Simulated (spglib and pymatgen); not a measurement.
```cif
data_Cu4S8
_chemical_formula_sum 'Cu4 S8'
_space_group_name_H-M_alt 'Pa-3'
_space_group_IT_number 205
_space_group_name_Hall '-P 2ac 2ab 3'
_cell_length_a 5.77921
_cell_length_b 5.77921
_cell_length_c 5.77921
_cell_angle_alpha 90.000
_cell_angle_beta 90.000
_cell_angle_gamma 90.000
loop_
_atom_site_label
_atom_site_type_symbol
_atom_site_symmetry_multiplicity
_atom_site_Wyckoff_symbol
_atom_site_fract_x
_atom_site_fract_y
_atom_site_fract_z
_atom_site_occupancy
Cu1 Cu 4 a 0.00000 0.00000 0.00000 1
S1 S 8 c 0.39928 0.39928 0.39928 1
```

Task: What layers does a cut along (110) meet, and what is the surface unit cell?

Result: Surface mesh 5.779 Å × 8.173 Å, angle 90.0°, area 47.23 Å². The stacking repeats (up to a lateral shift) every 4.087 Å. Layers (atoms within 0.1 Å grouped), per mesh:

```tsv
layer	height (Å)	atoms	gap to next (Å)
1	0.00	S2 Cu2	0.82
2	0.82	S	0.40
3	1.22	S	0.82
4	2.04	Cu2 S2	0.82
5	2.87	S	0.40
6	3.26	S	0.82
```

The structure is the DFT-relaxed one (GGA, GGA+U or r2SCAN) of Materials Project entry mp-1068. (spglib and pymatgen; tolerance 0.01 Å.)
